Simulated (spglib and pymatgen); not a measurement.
Here is the system:

```
NaFe3H6(SO7)2
1.0
    3.70584     2.13957     5.58109
   -3.70584     2.13957     5.58109
    0.00000    -4.27914     5.58109
Na Fe H S O
1 3 6 2 14
Direct
  0.00000   0.00000   0.00000
  0.00000   0.00000   0.50000
  0.50000   0.00000   0.00000
  0.00000   0.50000   0.00000
  0.71711   0.30589   0.30589
  0.28289   0.69411   0.69411
  0.30589   0.71711   0.30589
  0.69411   0.28289   0.69411
  0.30589   0.30589   0.71711
  0.69411   0.69411   0.28289
  0.68715   0.68715   0.68715
  0.31285   0.31285   0.31285
  0.25706   0.88155   0.25706
  0.74294   0.11845   0.74294
  0.25706   0.25706   0.88155
  0.74294   0.74294   0.11845
  0.88155   0.25706   0.25706
  0.11845   0.74294   0.74294
  0.17326   0.17326   0.50267
  0.82674   0.82674   0.49733
  0.50267   0.17326   0.17326
  0.49733   0.82674   0.82674
  0.17326   0.50267   0.17326
  0.82674   0.49733   0.82674
  0.40113   0.40113   0.40113
  0.59887   0.59887   0.59887
```

Problem. Find the space group, the conventional cell and the occupied Wyckoff positions.

Solution. Trigonal, point group -3m, Pearson symbol hR26; the primitive cell holds 26 atoms. Sites, in one of the equivalent choices of origin:

Space group R-3m, hexagonal axes (No. 166); a = b = 7.4117 Å, c = 16.7433 Å, α = β = 90.00°, γ = 120.00°

| atom | site | symmetry | x | y | z |
|---|---|---|---|---|---|
| Na | 3a | -3m | 0.0000 | 0.0000 | 0.0000 |
| Fe | 9d | .2/m | 0.5000 | 0.5000 | 0.5000 |
| H | 18h | .m | 0.1963 | 0.3925 | 0.1096 |
| S | 6c | 3m | 0.0000 | 0.0000 | 0.3128 |
| O | 18h | .m | 0.1252 | 0.2503 | 0.1319 |
| O | 18h | .m | 0.2196 | 0.1098 | 0.2831 |
| O | 6c | 3m | 0.0000 | 0.0000 | 0.4011 |

The structure is the DFT-relaxed one (GGA, GGA+U or r2SCAN) of Materials Project entry mp-604429. By spglib and pymatgen, symprec 0.01 Å.
